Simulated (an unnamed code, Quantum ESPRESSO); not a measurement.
# BaCa (Pm-3m): from the cell to the phonon bands, part 3 of 4

Aim: the phonon dispersion of BaCa (Pm-3m), checked by a second program.

Quantum ESPRESSO 7.5; DFT PBE, scalar-relativistic, plane waves, SG15 norm-conserving pseudopotentials.

So far, highest frequency (cm⁻¹): step 7 (dispersion) 123. The relaxed cell has a = 4.726 Å (conventional setting).

The structure was built from a prototype and need not be the compound's stable phase.

### 8. Density of states

Sums over the zone need many more wavevectors than were solved, so the interpolation is sampled on a dense mesh.

Input file matdyn.in:

```
&INPUT
  asr    = 'simple'
  flfrc  = 'x.fc'
  dos    = .true.
  fldos  = 'x.dos'
  nk1    = 10
  nk2    = 10
  nk3    = 10
  deltaE = 0.3
/
```

On the command line:

```sh
$ matdyn.x -in matdyn.in > matdyn.out
```

Numbers of over 12 decimals in the logs are rounded to 6 here.

Log:

```text
[banner, memory and clock lines left out]
Program MATDYN v.7.5

 mass for atomic type   1 not given; uses mass from file x.fc
 mass for atomic type   2 not given; uses mass from file x.fc
     Message from routine matdyn:
     Z* not found in file x.fc, TO-LO splitting at q=0 will be absent!

Note: The following floating-point exceptions are signalling: IEEE_UNDERFLOW_FLAG
```

Read from the output:

| Quantity | Value |
| --- | --- |
| share of modes beyond 3i cm⁻¹ on the dense interpolated mesh | 2.00e-4 |

The phonon density of states has structure finer than the step of the table below, so its rows give means over 2.5 cm⁻¹, whole bins alone (the curve runs from -6.83 to 123 cm⁻¹). Peaks (cm⁻¹: height): total 49.57: 0.124, 56.17: 0.319, 96.97: 0.180, 109.57: 0.187; Ba 49.57: 0.108, 56.17: 0.310; Ca 96.97: 0.149, 109.57: 0.169.

Tetrahedra. Table of phonon density of states by wavenumber; means over each step; values in 1/cm⁻¹/cell:

```tsv
wavenumber (cm⁻¹)	total	Ba	Ca
-5.0	2.2e-4	1.7e-4	5.0e-5
-2.5	9.7e-4	7.3e-4	2.3e-4
0.0	0.00193	0.00147	4.6e-4
2.5	0.00305	0.00232	7.3e-4
5.0	0.00423	0.00322	0.00101
7.5	0.00549	0.00417	0.00132
10.0	0.00696	0.00528	0.00168
12.5	0.0101	0.00763	0.00246
15.0	0.0160	0.0120	0.00393
17.5	0.0180	0.0135	0.00445
20.0	0.0233	0.0174	0.00586
22.5	0.0299	0.0223	0.00765
25.0	0.0362	0.0269	0.00928
27.5	0.0394	0.0294	0.00998
30.0	0.0429	0.0323	0.0106
32.5	0.0477	0.0363	0.0114
35.0	0.0516	0.0396	0.0120
37.5	0.0538	0.0417	0.0121
40.0	0.0504	0.0399	0.0105
42.5	0.0524	0.0425	0.00986
45.0	0.0611	0.0509	0.0102
47.5	0.0860	0.0736	0.0125
50.0	0.114	0.0995	0.0142
52.5	0.0770	0.0702	0.00678
55.0	0.144	0.138	0.00568
57.5	0.143	0.139	0.00367
60.0	0.0404	0.0389	0.00150
62.5	0.0247	0.0238	9.3e-4
65.0	0.0111	0.0109	2.3e-4
67.5	0.00335	0.00333	1.4e-5
70.0	1.2e-6	1.2e-6	0
72.5	0	0	0
75.0	0	0	0
77.5	1.0e-4	3.5e-6	1.0e-4
80.0	9.7e-4	7.7e-5	8.8e-4
82.5	0.00323	4.2e-4	0.00281
85.0	0.00753	0.00117	0.00637
87.5	0.0124	0.00202	0.0104
90.0	0.0233	0.00357	0.0198
92.5	0.0497	0.00693	0.0428
95.0	0.107	0.0149	0.0919
97.5	0.145	0.0240	0.121
100.0	0.0845	0.0146	0.0699
102.5	0.0932	0.0161	0.0770
105.0	0.123	0.0198	0.104
107.5	0.136	0.0165	0.119
110.0	0.174	0.0169	0.157
112.5	0.128	0.0131	0.115
115.0	0.0528	0.00908	0.0437
117.5	0.0348	0.00683	0.0280
120.0	0.0206	0.00435	0.0163
```

### 9. Zone-centre analysis

A rigid shift of the crystal must cost nothing, but grids and finite bases break this; the acoustic sum rule is imposed before the matrix is diagonalised again.

Input file dynmat.in:

```
&INPUT
  fildyn = 'x.dyn1'
  asr    = 'simple'
  fileig = 'dynmat.eig'
/
```

On the command line:

```sh
$ dynmat.x -in dynmat.in > dynmat.out
```

Log:

```text
[banner, memory and clock lines left out]
Program DYNMAT v.7.5

     Reading Dynamical Matrix from file x.dyn1
     ...Force constants read
     ...epsilon and Z* not read (not found on file)
     A direction for q was not specified:TO-LO splitting will be absent

     Polarizability (A^3 units)
     multiply by 1.000000 for Clausius-Mossotti correction
         0.000000    0.000000    0.000000
         0.000000    0.000000    0.000000
         0.000000    0.000000    0.000000

     IR activities are in (D/A)^2/amu units

# mode   [cm-1]    [THz]      IR
    1      0.00    0.0000    0.0000
    2      0.00    0.0000    0.0000
    3      0.00    0.0000    0.0000
    4    123.15    3.6919    0.0000
    5    123.15    3.6919    0.0000
    6    123.15    3.6919    0.0000
```

Numbers from this step:

```
highest optical zone-centre mode (no LO-TO term) : 123.2 cm⁻¹
lowest optical zone-centre mode                  : 123.2 cm⁻¹
```

Unit eigenvectors of the mass-weighted matrix after the sum rule; no LO-TO term. Modes at Γ, with each element's share of the kinetic energy:

```tsv
mode	frequency (cm⁻¹)	symmetry	Ba %	Ca %
1	0.0	acoustic	77	23
2	0.0	acoustic	77	23
3	0.0	acoustic	77	23
4	123.2	T1u	23	77
5	123.2	T1u	23	77
6	123.2	T1u	23	77
```

Displacements in mode 5 (123.2 cm⁻¹), the largest set to 1:
```
Ba1  0.00  0.00 -0.29
Ca2  0.00  0.00  1.00
```

The rule also moves an optical mode by 1.1 cm⁻¹.

### 10. Sum rules set otherwise (asr no)

Without the rule the raw error of the acoustic modes shows.

Input file dynmat.in:

```
&INPUT
  fildyn = 'x.dyn1'
  asr    = 'no'
  fileig = 'dynmat.eig'
/
```

On the command line:

```sh
$ dynmat.x -in dynmat.in > dynmat.out
```

Log:

```text
[banner, memory and clock lines left out]
Program DYNMAT v.7.5

     Reading Dynamical Matrix from file x.dyn1
     ...Force constants read
     ...epsilon and Z* not read (not found on file)
     A direction for q was not specified:TO-LO splitting will be absent

     Polarizability (A^3 units)
     multiply by 1.000000 for Clausius-Mossotti correction
         0.000000    0.000000    0.000000
         0.000000    0.000000    0.000000
         0.000000    0.000000    0.000000

     IR activities are in (D/A)^2/amu units

# mode   [cm-1]    [THz]      IR
    1     -7.62   -0.2285    0.0000
    2     -7.62   -0.2285    0.0000
    3     -7.62   -0.2285    0.0000
    4    122.04    3.6588    0.0000
    5    122.04    3.6588    0.0000
    6    122.04    3.6588    0.0000
```

This step gave:

* highest optical zone-centre mode (no LO-TO term): 122.0 cm⁻¹
* lowest optical zone-centre mode: 122.0 cm⁻¹

Zone-centre frequencies as printed; negative means imaginary. Modes:

```tsv
mode	frequency (cm⁻¹)
1	-7.62
2	-7.62
3	-7.62
4	122
5	122
6	122
```

Against the first rule no mode moves by more than 7.7 cm⁻¹.

### 11. Sum rules set otherwise (asr crystal)

The rule can be imposed in more than one way; the choices should agree where the raw error is small.

Input file dynmat.in:

```
&INPUT
  fildyn = 'x.dyn1'
  asr    = 'crystal'
  fileig = 'dynmat.eig'
/
```

On the command line:

```sh
$ dynmat.x -in dynmat.in > dynmat.out
```

Log:

```text
[banner, memory and clock lines left out]
Program DYNMAT v.7.5

     Reading Dynamical Matrix from file x.dyn1
     ...Force constants read
     ...epsilon and Z* not read (not found on file)
     Acoustic Sum Rule: || Z*(ASR) - Z*(orig)|| =    0.000000E+00
     Acoustic Sum Rule: ||dyn(ASR) - dyn(orig)||=    1.881815E-03
     A direction for q was not specified:TO-LO splitting will be absent

     Polarizability (A^3 units)
     multiply by 1.000000 for Clausius-Mossotti correction
         0.000000    0.000000    0.000000
         0.000000    0.000000    0.000000
         0.000000    0.000000    0.000000

     IR activities are in (D/A)^2/amu units

# mode   [cm-1]    [THz]      IR
    1     -0.00   -0.0000    0.0000
    2     -0.00   -0.0000    0.0000
    3     -0.00   -0.0000    0.0000
    4    122.82    3.6821    0.0000
    5    122.82    3.6821    0.0000
    6    122.82    3.6821    0.0000
```

This step gave:

- highest optical zone-centre mode (no LO-TO term): 122.8 cm⁻¹
- lowest optical zone-centre mode: 122.8 cm⁻¹

Zone-centre frequencies as printed; negative means imaginary. Modes:

```tsv
mode	frequency (cm⁻¹)
1	0
2	0
3	0
4	122.8
5	122.8
6	122.8
```

Against the first rule no mode moves by more than 0.4 cm⁻¹.

### 12. The dispersion under another sum rule (asr all)

The sum rule corrects the force constants themselves, so it can shift branches at any wavevector, low ones most.

Input file matdyn.in:

```
&INPUT
  asr              = 'all'
  flfrc            = 'x.fc'
  flfrq            = 'x.freq'
  flvec            = 'x.modes'
  q_in_band_form   = .true.
  q_in_cryst_coord = .true.
/
8
  0.0000000   0.0000000   0.0000000   8  ! GAMMA
  0.0000000   0.5000000   0.0000000   8  ! X
  0.5000000   0.5000000   0.0000000   8  ! M
  0.0000000   0.0000000   0.0000000   8  ! GAMMA
  0.5000000   0.5000000   0.5000000   8  ! R
  0.0000000   0.5000000   0.0000000   1  ! X
  0.5000000   0.5000000   0.5000000   8  ! R
  0.5000000   0.5000000   0.0000000   1  ! M
```

On the command line:

```sh
$ matdyn.x -in matdyn.in > matdyn.out
```

Log:

```text
[banner, memory and clock lines left out]
Program MATDYN v.7.5

 mass for atomic type   1 not given; uses mass from file x.fc
 mass for atomic type   2 not given; uses mass from file x.fc
 Norm of the difference between old and new effective charges:    0.000000

 Huang before:    1   1   1   2,   residual stress:   0.000000
 Huang before:    1   1   1   3,   residual stress:   0.000000
 Huang before:    1   1   2   2,   residual stress:   0.000000
 Huang before:    1   1   2   3,   residual stress:   0.000000
 Huang before:    1   1   3   3,   residual stress:   0.000000
 Huang before:    1   2   1   3,   residual stress:   0.000000
 Huang before:    1   2   2   2,   residual stress:   0.000000
 Huang before:    1   2   2   3,   residual stress:   0.000000
 Huang before:    1   2   3   3,   residual stress:   0.000000
 Huang before:    1   3   2   2,   residual stress:   0.000000
 Huang before:    1   3   2   3,   residual stress:   0.000000
 Huang before:    1   3   3   3,   residual stress:   0.000000
 Huang before:    2   2   2   3,   residual stress:   0.000000
 Huang before:    2   2   3   3,   residual stress:   0.000000
 Huang before:    2   3   3   3,   residual stress:   0.000000

 Norm of the difference between old and new force-constants:   0.000665322

     Message from routine matdyn:
     Z* not found in file x.fc, TO-LO splitting at q=0 will be absent!
     Message from routine matdyn:
     Z* not found in file x.fc, TO-LO splitting at q=0 will be absent!

Note: The following floating-point exceptions are signalling: IEEE_UNDERFLOW_FLAG

   You are using asr="all", please consider citing C. Lin, S. Ponc\'e and N. Marzari, npj Comput Mater 8, 236 (2022).
```

Read from the output:

| Property | Result |
| --- | --- |
| lowest frequency on the path | -8.945 cm⁻¹ |

At the labelled points the branches move by no more than 2.5 cm⁻¹.

(Part 3 of 4 ends here.)

[Host names and launcher messages were left out of these logs when they were recorded.]

[Logs are printed without paths, hosts, clocks, repeated set-up lines and the standing remarks that a program may print on its own settings, such as how far it seeks lower states.]

[Hosts, paths, dates, database ids (printed as entryN), source tags and the programs' standing remarks are cut or masked in the printed files.]
